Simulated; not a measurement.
**SiRh2 in P4/nmm**

Space group P4/nmm, origin choice 1 (No. 129); a = b = 3.785 Å, c = 5.943 Å, α = β = γ = 90.00°

```tsv
atom	site	symmetry	x	y	z
Rh	2a	-4m2	0.0000	0.0000	0.0000
Rh	2c	4mm	0.5000	0.0000	0.3627
Si	2c	4mm	0.0000	0.5000	0.2528
```

What layers does a cut along (110) meet, and what is the surface unit cell?

Surface mesh 5.353 Å × 5.943 Å, angle 90.0°, area 31.81 Å². The stacking repeats (up to a lateral shift) every 2.677 Å. Layers (atoms within 0.1 Å grouped), per mesh:

```tsv
layer	height (Å)	atoms	gap to next (Å)
1	0.00	Rh2 Si2	1.34
2	1.34	Rh2	1.34
```

Cell and atoms are relaxed ones (PBE, not spin-polarised, no dispersion term). This is a model phase: the elements were set into a structure type, and it need not exist. By spglib and pymatgen, symprec 0.01 Å.
